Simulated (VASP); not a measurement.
# MnSi: the relaxed cell at several levels, part 2 of 4

Aim: relax MnSi at several levels and hold each cell against experiment. The start is a cell from a database of measured crystal structures.

VASP 6.6.1, plane waves and PAW; the level of theory is named at each step.

So far. Step 2 (Relaxation with LDA): It ends with a largest force of 0.009 eV/Å and a pressure of -0.04 GPa. The volume lies -7.7 % from that of the database's start, which holds the thermal and zero-point expansion of its experiment. LDA is known to overbind. The conventional cell has a = 4.429 Å. The moments are lost on the way, which shrinks a magnet's cell; a magnetic solution may have been missed.

The database entry behind the starting cell differs from later determinations by our own check (0.1 to 0.3 % short, probably kX units), so it need not match the best structure at ambient conditions.

## Step 3: Relaxation with PBEsol

This step: PBEsol, spin-polarised from a ferromagnetic start; plane waves and PAW (Mn_pv, Si) (VASP 6.6.1).

PBEsol restores the gradient expansion of exchange and is tuned for the cells of solids.

INCAR

```
SYSTEM = MnSi
PREC = Accurate
ENCUT = 520
EDIFF = 1E-06
NELM = 100
ISMEAR = -1
SIGMA = 0.05
LREAL = .FALSE.
ALGO = Normal
GGA = PS
NBANDS = 56
ISPIN = 2
MAGMOM = 4 4 4 4 0 0 0 0
LASPH = .TRUE.
LMAXMIX = 4
LORBIT = 11
LWAVE = .FALSE.
LCHARG = .FALSE.
KPAR = 8
IBRION = 2
NSW = 60
ISIF = 3
EDIFFG = -0.01
```

POSCAR

```
MnSi
1.0
    4.5480000000      0.0000000000      0.0000000000
    0.0000000000      4.5480000000      0.0000000000
    0.0000000000      0.0000000000      4.5480000000
Mn Si
4 4
Direct
    0.1380000000      0.1380000000      0.1380000000
    0.3620000000      0.8620000000      0.6380000000
    0.6380000000      0.3620000000      0.8620000000
    0.8620000000      0.6380000000      0.3620000000
    0.8460000000      0.8460000000      0.8460000000
    0.6540000000      0.1540000000      0.3460000000
    0.3460000000      0.6540000000      0.1540000000
    0.1540000000      0.3460000000      0.6540000000
```

KPOINTS

```
Automatic mesh
0
Gamma
4 4 4
0 0 0
```

PAW data sets: Mn_pv and Si (PBE family, release 64).

On the command line:

```console
mpirun -np 8 vasp_std
```

Numbers of over 12 decimals in the logs are rounded to 6 here.

Log:

```text
[banner, memory and clock lines left out]
running    8 mpi-ranks, on    1 nodes
 distrk:  each k-point on    1 cores,    8 groups
 distr:  one band on    1 cores,    1 groups

 POSCAR found type information on POSCAR MnSi
 POSCAR found :  2 types and       8 ions
 [... a notice as in an earlier step ...]

 [... a notice as in an earlier step ...]

 LDA part: xc-table for (Slater+PW92), standard interpolation
 POSCAR, INCAR and KPOINTS ok, starting setup
 FFT: planning ... GRIDC
 FFT: planning ... GRID_SOFT
 FFT: planning ... GRID
 WAVECAR not read
 entering main loop
       N       E                     dE             d eps       ncg     rms          rms(c)
DAV:   1     0.791706138573E+03    0.79171E+03   -0.34407E+04  2464   0.144E+03
DAV:   2    -0.122934726936E+02   -0.80400E+03   -0.75424E+03  2464   0.443E+02
DAV:   3    -0.700160225681E+02   -0.57723E+02   -0.55192E+02  2664   0.130E+02
DAV:   4    -0.713210162433E+02   -0.13050E+01   -0.12979E+01  2856   0.190E+01
DAV:   5    -0.713406114107E+02   -0.19595E-01   -0.19593E-01  2664   0.253E+00    0.421E+01
DAV:   6    -0.727125131695E+02   -0.13719E+01   -0.56198E+01  2664   0.665E+01    0.285E+01
DAV:   7    -0.664919122013E+02    0.62206E+01   -0.28634E+01  2696   0.446E+01    0.998E+00
DAV:   8    -0.662108756102E+02    0.28104E+00   -0.14647E+00  2848   0.757E+00    0.332E+00
DAV:   9    -0.661670327218E+02    0.43843E-01   -0.14912E-01  2816   0.249E+00    0.158E+00
DAV:  10    -0.661655523509E+02    0.14804E-02   -0.14097E-02  2720   0.756E-01    0.675E-01
DAV:  11    -0.661657368074E+02   -0.18446E-03   -0.30603E-03  2896   0.285E-01    0.218E-01
DAV:  12    -0.661656818158E+02    0.54992E-04   -0.26943E-04  2720   0.902E-02    0.818E-02
DAV:  13    -0.661656950592E+02   -0.13243E-04   -0.48799E-05  2712   0.451E-02    0.373E-02
DAV:  14    -0.661657008761E+02   -0.58169E-05   -0.74095E-06  2544   0.196E-02    0.149E-02
DAV:  15    -0.661657008028E+02    0.73296E-07   -0.11588E-06  1664   0.818E-03
   1 F= -.66165701E+02 E0= -.66146392E+02  d E =-.661657E+02  mag=     4.0003
 curvature:   0.00 expect dE= 0.000E+00 dE for cont linesearch  0.000E+00
 trial: gam= 0.00000 g(F)=  0.147E-01 g(S)=  0.681E+00 ort = 0.000E+00 (trialstep = 0.100E+01)
 search vector abs. value=  0.696E+00
 bond charge predicted
       N       E                     dE             d eps       ncg     rms          rms(c)
DAV:   1    -0.848424068316E+02   -0.18677E+02   -0.17985E+02  2656   0.122E+02    0.470E+01
DAV:   2    -0.801265861059E+02    0.47158E+01   -0.10471E+02  2624   0.990E+01    0.347E+01
DAV:   3    -0.668022112280E+02    0.13324E+02   -0.62435E+01  2680   0.615E+01    0.971E+00
DAV:   4    -0.662786621196E+02    0.52355E+00   -0.27232E+00  2736   0.831E+00    0.583E+00
DAV:   5    -0.660754647009E+02    0.20320E+00   -0.21520E-01  2856   0.349E+00    0.321E+00
DAV:   6    -0.660266569296E+02    0.48808E-01   -0.78442E-02  2664   0.139E+00    0.868E-01
DAV:   7    -0.660269362956E+02   -0.27937E-03   -0.44461E-03  2856   0.294E-01    0.563E-01
DAV:   8    -0.660276761288E+02   -0.73983E-03   -0.12100E-03  2736   0.240E-01    0.380E-01
DAV:   9    -0.660290973415E+02   -0.14212E-02   -0.56633E-04  2960   0.168E-01    0.407E-01
DAV:  10    -0.660259844789E+02    0.31129E-02   -0.20999E-03  2784   0.396E-01    0.255E-01
DAV:  11    -0.660244338565E+02    0.15506E-02   -0.27924E-03  2832   0.399E-01    0.141E-01
DAV:  12    -0.660235680380E+02    0.86582E-03   -0.18720E-03  3040   0.305E-01    0.136E-01
DAV:  13    -0.660195827800E+02    0.39853E-02   -0.70981E-03  2800   0.690E-01    0.322E-01
DAV:  14    -0.660197394262E+02   -0.15665E-03   -0.13312E-03  2600   0.198E-01    0.325E-01
DAV:  15    -0.660198630950E+02   -0.12367E-03   -0.13013E-05  2800   0.231E-02    0.317E-01
DAV:  16    -0.660201999123E+02   -0.33682E-03   -0.33999E-05  2752   0.504E-02    0.300E-01
DAV:  17    -0.660204543662E+02   -0.25445E-03   -0.79906E-05  2704   0.641E-02    0.335E-01
DAV:  18    -0.660210975542E+02   -0.64319E-03   -0.27790E-04  2768   0.140E-01    0.423E-01
DAV:  19    -0.660219433302E+02   -0.84578E-03   -0.15906E-03  2784   0.337E-01    0.748E-01
DAV:  20    -0.660223392867E+02   -0.39596E-03   -0.42119E-04  3096   0.118E-01    0.777E-01
DAV:  21    -0.660222213571E+02    0.11793E-03   -0.35023E-05  2544   0.396E-02    0.820E-01
DAV:  22    -0.660220736830E+02    0.14767E-03   -0.11861E-05  2728   0.249E-02    0.841E-01
DAV:  23    -0.660223893104E+02   -0.31563E-03   -0.54507E-05  2848   0.635E-02    0.797E-01
DAV:  24    -0.660231344726E+02   -0.74516E-03   -0.36505E-04  3000   0.133E-01    0.642E-01
DAV:  25    -0.660243754207E+02   -0.12409E-02   -0.16256E-03  2904   0.289E-01    0.397E-01
DAV:  26    -0.660263558735E+02   -0.19805E-02   -0.28354E-03  2960   0.377E-01    0.316E-01
DAV:  27    -0.660264224775E+02   -0.66604E-04   -0.51168E-04  2568   0.130E-01    0.343E-01
DAV:  28    -0.660264312244E+02   -0.87469E-05   -0.31167E-06  2384   0.965E-03    0.337E-01
DAV:  29    -0.660264299122E+02    0.13123E-05   -0.14582E-07  1456   0.255E-03    0.337E-01
DAV:  30    -0.660265304476E+02   -0.10054E-03   -0.35734E-06  2136   0.165E-02    0.345E-01
[...]
DAV:  48    -0.660277388169E+02    0.22398E-03   -0.51910E-05  2664   0.537E-02    0.332E-01
DAV:  49    -0.660275401612E+02    0.19866E-03   -0.72406E-06  2576   0.239E-02    0.325E-01
DAV:  50    -0.660261418581E+02    0.13983E-02   -0.53117E-04  2824   0.199E-01    0.241E-01
DAV:  51    -0.660245730916E+02    0.15688E-02   -0.20088E-03  2896   0.353E-01    0.138E-01
DAV:  52    -0.660240704833E+02    0.50261E-03   -0.97900E-04  3072   0.185E-01    0.122E-01
DAV:  53    -0.660241369395E+02   -0.66456E-04   -0.11867E-04  2560   0.670E-02    0.130E-01
DAV:  54    -0.660240412535E+02    0.95686E-04   -0.16464E-05  2648   0.356E-02    0.127E-01
DAV:  55    -0.660239855671E+02    0.55686E-04   -0.10188E-05  2680   0.200E-02    0.127E-01
DAV:  56    -0.660240344474E+02   -0.48880E-04   -0.55422E-06  2328   0.209E-02    0.128E-01
DAV:  57    -0.660241941380E+02   -0.15969E-03   -0.49682E-05  2816   0.582E-02    0.130E-01
DAV:  58    -0.660242465972E+02   -0.52459E-04   -0.15641E-05  2792   0.202E-02    0.132E-01
DAV:  59    -0.660242456627E+02    0.93443E-06   -0.12588E-06  1400   0.665E-03
   2 F= -.66024246E+02 E0= -.65990777E+02  d E =0.141455E+00  mag=     1.6286
[... from here on, the cycles between the ionic steps are left out ...]
   3 F= -.66322951E+02 E0= -.66301850E+02  d E =-.157250E+00  mag=     3.8506
   4 F= -.66324489E+02 E0= -.66302958E+02  d E =-.158788E+00  mag=     3.8269
   5 F= -.66324483E+02 E0= -.66302859E+02  d E =-.158782E+00  mag=     3.8220
   6 F= -.66324664E+02 E0= -.66303153E+02  d E =-.181049E-03  mag=     3.8298
   7 F= -.66324666E+02 E0= -.66303142E+02  d E =-.183435E-03  mag=     3.8290
   8 F= -.66324702E+02 E0= -.66303097E+02  d E =-.362827E-04  mag=     3.8265
 trial-energy change:   -0.000036  1 .order   -0.000044   -0.000204    0.000116
 step:   0.5235(harm=  0.5550)  dis= 0.00056  next Energy=   -66.324726 (dE=-0.598E-04)
 bond charge predicted
       N       E                     dE             d eps       ncg     rms          rms(c)
DAV:   1    -0.663247581908E+02   -0.54867E-04   -0.28556E-03  3360   0.952E-01    0.981E-02
DAV:   2    -0.663248022196E+02   -0.44029E-04   -0.10187E-03  2864   0.260E-01    0.850E-02
DAV:   3    -0.663247271988E+02    0.75021E-04   -0.26675E-04  2688   0.152E-01    0.244E-02
DAV:   4    -0.663247250164E+02    0.21824E-05   -0.10508E-05  2640   0.195E-02    0.139E-02
DAV:   5    -0.663247232568E+02    0.17596E-05   -0.45328E-06  2568   0.191E-02    0.424E-03
DAV:   6    -0.663247232533E+02    0.34670E-08   -0.59900E-07  1368   0.630E-03
   9 F= -.66324723E+02 E0= -.66303150E+02  d E =-.571184E-04  mag=     3.8276
 curvature:  -0.46 expect dE=-0.242E-05 dE for cont linesearch -0.418E-07
 trial: gam=-0.04026 g(F)=  0.467E-05 g(S)=  0.620E-06 ort = 0.598E-05 (trialstep = 0.800E+00)
 search vector abs. value=  0.544E-05
 reached required accuracy - stopping structural energy minimisation
```

It took 97 s on 8 MPI ranks of Intel Xeon 6975P-C (Granite Rapids), shared host; peak memory 2.8 GiB; 13 min of CPU time.

From OUTCAR (step 3):

```text
 Found     11 irreducible k-points:

   NELECT =      68.0000    total number of electrons

 E-fermi :  11.4690

 spin component 1
 k-point     1 :       0.0000    0.0000    0.0000
  band No.  band energies     occupation
    ...
     32      11.1167      0.99913
     33      11.1167      0.99913
     34      11.1167      0.99913
     35      11.1957      0.99579
     36      11.1957      0.99579
     37      12.2769      0.00000
     38      12.2769      0.00000
     39      12.2769      0.00000
     40      14.6251      0.00000
     41      14.6251      0.00000
    ...

 k-point     2 :       0.2500    0.0000    0.0000
  band No.  band energies     occupation
    ...
     31       9.8109      1.00000
     32      10.6306      1.00000
     33      10.8675      0.99999
     34      11.0707      0.99965
     35      11.2156      0.99374
     36      11.4752      0.46887
     37      11.8678      0.00034
     38      12.1026      0.00000
     39      13.0240      0.00000
     40      13.9066      0.00000
    ...

 k-point     3 :       0.5000    0.0000    0.0000
  band No.  band energies     occupation
    ...
     32      10.1409      1.00000
     33      10.8744      0.99999
     34      10.8744      0.99999
     35      11.3808      0.85376
     36      11.3808      0.85376
     37      11.7587      0.00304
     38      11.7587      0.00304
     39      13.3609      0.00000
     40      13.3609      0.00000
     41      13.8002      0.00000
    ...

 k-point     4 :       0.2500    0.2500    0.0000
  band No.  band energies     occupation
    ...
     32      10.6060      1.00000
     33      10.6884      1.00000
     34      10.8084      1.00000
     35      11.1004      0.99937
     36      11.3704      0.87783
     37      11.7213      0.00640
     38      12.1438      0.00000
     39      13.0709      0.00000
     40      13.8924      0.00000
     41      14.2721      0.00000
    ...

  Total       -0.0058546     -0.0058546     -0.0058546      0.0000000      0.0000000      0.0000000
  in kB       -0.1047670     -0.1047670     -0.1047670      0.0000000      0.0000000      0.0000000
  external PRESSURE =      -0.1047670 kB  Pullay stress =       0.0000000 kB

  energy-cutoff  :      520.00
  volume of cell :       89.53
      direct lattice vectors                 reciprocal lattice vectors
     4.473639273 -0.000000000 -0.000000000     0.223531657  0.000000000  0.000000000
    -0.000000000  4.473639273  0.000000000     0.000000000  0.223531657 -0.000000000
    -0.000000000  0.000000000  4.473639273     0.000000000 -0.000000000  0.223531657

 POSITION                                       TOTAL-FORCE (eV/Angst)
 -----------------------------------------------------------------------------------
      0.61382      0.61382      0.61382        -0.002584     -0.002584     -0.002584
      1.62300      3.85982      2.85064         0.002584      0.002584     -0.002584
      2.85064      1.62300      3.85982        -0.002584      0.002584      0.002584
      3.85982      2.85064      1.62300         0.002584     -0.002584      0.002584
      3.78215      3.78215      3.78215         0.001179      0.001179      0.001179
      2.92831      0.69149      1.54533        -0.001179     -0.001179      0.001179
      1.54533      2.92831      0.69149         0.001179     -0.001179     -0.001179
      0.69149      1.54533      2.92831        -0.001179      0.001179     -0.001179
 -----------------------------------------------------------------------------------
    total drift:                               -0.000001     -0.000001     -0.000000

  FREE ENERGIE OF THE ION-ELECTRON SYSTEM (eV)
  ---------------------------------------------------
  free  energy   TOTEN  =       -66.3247232533 eV

  energy  without entropy=      -66.2815767395  energy(sigma->0) =      -66.30315000

 total charge
# of ion       s       p       d       tot
------------------------------------------
    1        0.347   6.412   5.329  12.088
    2        0.347   6.412   5.329  12.088
    3        0.347   6.412   5.329  12.088
    4        0.347   6.412   5.329  12.088
    5        0.744   0.922   0.000   1.667
    6        0.744   0.922   0.000   1.667
    7        0.744   0.922   0.000   1.667
    8        0.744   0.922   0.000   1.667
--------------------------------------------------
tot          4.366  29.339  21.314  55.020

 magnetization (x)
# of ion       s       p       d       tot
------------------------------------------
    1        0.000   0.007   0.994   1.001
    2        0.000   0.007   0.994   1.001
    3        0.000   0.007   0.994   1.001
    4        0.000   0.007   0.994   1.001
    5       -0.011  -0.030   0.000  -0.042
    6       -0.011  -0.030   0.000  -0.042
    7       -0.011  -0.030   0.000  -0.042
    8       -0.011  -0.030   0.000  -0.042
--------------------------------------------------
tot         -0.044  -0.095   3.975   3.836

[... 9 parts as in an earlier step ...]

[... 9 further parts left out ...]
```

The magnetic state follows from one typed start and may not be the lowest. The PAW data sets were made with PBE, which is usual practice but a small mismatch for other functionals.

The steps of the relaxation:

```csv
step,energy less that of the first step (eV),largest force (eV/Å),pressure (GPa),volume (Å³)
1,0.0000,0.2586,-10.45,94.07
2,0.1415,0.4127,15.23,84.01
3,-0.1573,0.0460,-0.97,89.94
4,-0.1588,0.0404,-0.08,89.54
5,-0.1588,0.0389,0.17,89.45
6,-0.1590,0.0117,-0.19,89.59
7,-0.1590,0.0146,-0.18,89.57
8,-0.1590,0.0132,0.07,89.51
9,-0.1590,0.0045,-0.01,89.53
```

```csv
"conventional cell, symmetrised",before,after,change
a (Å),4.548,4.474,-1.6 %
b (Å),4.548,4.474,-1.6 %
c (Å),4.548,4.474,-1.6 %
volume (Å³/atom),11.76,11.19,-4.8 %
```

The relaxed structure:

```cif
data_structure
_symmetry_space_group_name_H-M 'P 1'
_symmetry_Int_Tables_number 1
_cell_length_a 4.4736
_cell_length_b 4.4736
_cell_length_c 4.4736
_cell_angle_alpha 90.000
_cell_angle_beta 90.000
_cell_angle_gamma 90.000
_cell_volume 89.53
loop_
_atom_site_label
_atom_site_type_symbol
_atom_site_fract_x
_atom_site_fract_y
_atom_site_fract_z
_atom_site_occupancy
Mn1 Mn 0.13721 0.13721 0.13721 1
Mn2 Mn 0.36279 0.86279 0.63721 1
Mn3 Mn 0.63721 0.36279 0.86279 1
Mn4 Mn 0.86279 0.63721 0.36279 1
Si5 Si 0.84543 0.84543 0.84543 1
Si6 Si 0.65457 0.15457 0.34543 1
Si7 Si 0.34543 0.65457 0.15457 1
Si8 Si 0.15457 0.34543 0.65457 1
```

Numbers from this step:

```
free energy (TOTEN)                               : -66.3247 eV
energy at zero smearing                           : -66.3032 eV
Fermi energy                                      : 11.47 eV
pressure                                          : -0.01048 GPa
moment of the cell, from the last line of the log : 3.828 μB
SCF cycles over all ionic steps                   : 120
```

Spin moment in the PAW sphere by atom:

```csv
atom,spin moment in the PAW sphere (μB)
Mn1,1.00
Mn2,1.00
Mn3,1.00
Mn4,1.00
Si5,-0.04
Si6,-0.04
Si7,-0.04
Si8,-0.04
```

It ends at 11.19 Å³/atom, -4.8 % from the start, with -0.01 GPa left. The conventional cell has a = 4.474 Å. The largest moment is 1.00 μB.

## Step 4: Relaxation with PBE

This step: PBE, spin-polarised from a ferromagnetic start; plane waves and PAW (Mn_pv, Si) (VASP 6.6.1).

PBE, the usual starting point, adds the gradient of the density.

INCAR: that of step 3 with these lines changed.

```diff
@@ -9,3 +9,3 @@
 ALGO = Normal
-GGA = PS
+GGA = PE
 NBANDS = 56
```

POSCAR is that of step 3.

KPOINTS is that of step 3.

On the command line:

```console
mpirun -np 8 vasp_std
```

Log:

```text
[banner, memory and clock lines left out]
running    8 mpi-ranks, on    1 nodes
[...]
[... a notice as in an earlier step ...]

 LDA part: xc-table for (Slater+PW92), standard interpolation
 POSCAR, INCAR and KPOINTS ok, starting setup
[...]
entering main loop
       N       E                     dE             d eps       ncg     rms          rms(c)
DAV:   1     0.795955221052E+03    0.79596E+03   -0.34481E+04  2464   0.144E+03
DAV:   2    -0.694425530208E+01   -0.80290E+03   -0.75295E+03  2464   0.443E+02
DAV:   3    -0.646226780180E+02   -0.57678E+02   -0.55131E+02  2680   0.130E+02
DAV:   4    -0.659328090676E+02   -0.13101E+01   -0.13032E+01  2848   0.190E+01
[...]
DAV:  13    -0.614188865420E+02   -0.34684E-04   -0.59418E-05  2704   0.535E-02    0.396E-02
DAV:  14    -0.614188905128E+02   -0.39708E-05   -0.96074E-06  2568   0.214E-02    0.166E-02
DAV:  15    -0.614188904591E+02    0.53704E-07   -0.15623E-06  1800   0.915E-03
   1 F= -.61418890E+02 E0= -.61401210E+02  d E =-.614189E+02  mag=     4.0165
[... from here on, the cycles between the ionic steps are left out ...]
   2 F= -.61404744E+02 E0= -.61386112E+02  d E =0.141464E-01  mag=     3.9091
   3 F= -.61449441E+02 E0= -.61431831E+02  d E =-.305507E-01  mag=     3.9706
   4 F= -.61449442E+02 E0= -.61431825E+02  d E =-.305519E-01  mag=     3.9697
   5 F= -.61450686E+02 E0= -.61433085E+02  d E =-.124314E-02  mag=     3.9700
   6 F= -.61450884E+02 E0= -.61433292E+02  d E =-.144150E-02  mag=     3.9703
[...]
reached required accuracy - stopping structural energy minimisation
```

It took 47 s on 8 MPI ranks; peak memory 2.7 GiB; 6.2 min of CPU time.

OUTCAR, selected parts (step 4):

```text
  Total        0.0272256      0.0272256      0.0272256      0.0000000     -0.0000000     -0.0000000
  in kB        0.4731964      0.4731964      0.4731964      0.0000000     -0.0000000     -0.0000000
  external PRESSURE =       0.4731964 kB  Pullay stress =       0.0000000 kB

 POSITION                                       TOTAL-FORCE (eV/Angst)
 -----------------------------------------------------------------------------------
      0.61699      0.61699      0.61699         0.001596      0.001596      0.001596
      1.64168      3.90035      2.87566        -0.001596     -0.001596      0.001596
      2.87566      1.64168      3.90035         0.001596     -0.001596     -0.001596
      3.90035      2.87566      1.64168        -0.001596      0.001596     -0.001596
      3.81889      3.81889      3.81889        -0.004244     -0.004244     -0.004244
      2.95711      0.69844      1.56022         0.004244      0.004244     -0.004244
      1.56022      2.95711      0.69844        -0.004244      0.004244      0.004244
      0.69844      1.56022      2.95711         0.004244     -0.004244      0.004244
 -----------------------------------------------------------------------------------
    total drift:                               -0.000001     -0.000001      0.000000

  FREE ENERGIE OF THE ION-ELECTRON SYSTEM (eV)
  ---------------------------------------------------
  free  energy   TOTEN  =       -61.4508838933 eV

  energy  without entropy=      -61.4156995034  energy(sigma->0) =      -61.43329170

 magnetization (x)
# of ion       s       p       d       tot
------------------------------------------
    1        0.001   0.007   1.044   1.051
    2        0.001   0.007   1.044   1.051
    3        0.001   0.007   1.044   1.051
    4        0.001   0.007   1.044   1.051
    5       -0.013  -0.035   0.000  -0.048
    6       -0.013  -0.035   0.000  -0.048
    7       -0.013  -0.035   0.000  -0.048
    8       -0.013  -0.035   0.000  -0.048
--------------------------------------------------
tot         -0.048  -0.114   4.175   4.013

[... 2 parts as in an earlier step ...]

[... 2 further parts left out ...]
[key lines of the parts left out:]
E-fermi :  11.2070
```

Relaxation path:

```csv
step,energy less that of the first step (eV),largest force (eV/Å),pressure (GPa),volume (Å³)
1,0.0000,0.2314,-4.39,94.07
2,0.0141,0.1080,6.08,89.75
3,-0.0306,0.0879,0.12,92.09
4,-0.0306,0.0845,0.22,92.05
5,-0.0318,0.0270,0.13,92.14
6,-0.0320,0.0074,0.05,92.18
```

```csv
"conventional cell, symmetrised",before,after,change
a (Å),4.548,4.517,-0.7 %
b (Å),4.548,4.517,-0.7 %
c (Å),4.548,4.517,-0.7 %
volume (Å³/atom),11.76,11.52,-2.0 %
```

The atoms that moved most (Å, as changes of fractional coordinates times the final cell):

```csv
atom,dx,dy,dz,length
Mn1,-0.006,-0.006,-0.006,0.011
Mn4,0.006,-0.006,0.006,0.011
Mn2,0.006,0.006,-0.006,0.011
Mn3,-0.006,0.006,0.006,0.011
```

The relaxed structure:

```
Mn Si
1.0
     4.51733    0.00000    0.00000
     0.00000    4.51733    0.00000
     0.00000    0.00000    4.51733
Mn Si
4 4
Direct
  0.13658 0.13658 0.13658
  0.36342 0.86342 0.63658
  0.63658 0.36342 0.86342
  0.86342 0.63658 0.36342
  0.84539 0.84539 0.84539
  0.65461 0.15461 0.34539
  0.34539 0.65461 0.15461
  0.15461 0.34539 0.65461
```

It ends at 11.52 Å³/atom, -2.0 % from the start, with 0.05 GPa left. The conventional cell has a = 4.517 Å. Against its usual tendency, PBE gives a cell smaller than the listed one. The largest moment is 1.05 μB.

(Part 2 of 4 ends here.)

[Lines on the potential files, build, host, timing and source positions are cut from VASP's logs without a mark.]

[Logs are printed without paths, hosts, clocks, repeated set-up lines and the standing remarks that a program may print on its own settings, such as how far it seeks lower states.]

[Hosts, paths, dates, database ids (printed as entryN), source tags and the programs' standing remarks are cut or masked in the printed files.]

[A measured line is paired with the nearest computed mode of its activity, which favours agreement.]

[In band tables of VASP the shares of atoms and orbitals are scaled to a sum of 1 inside the atoms' spheres.]
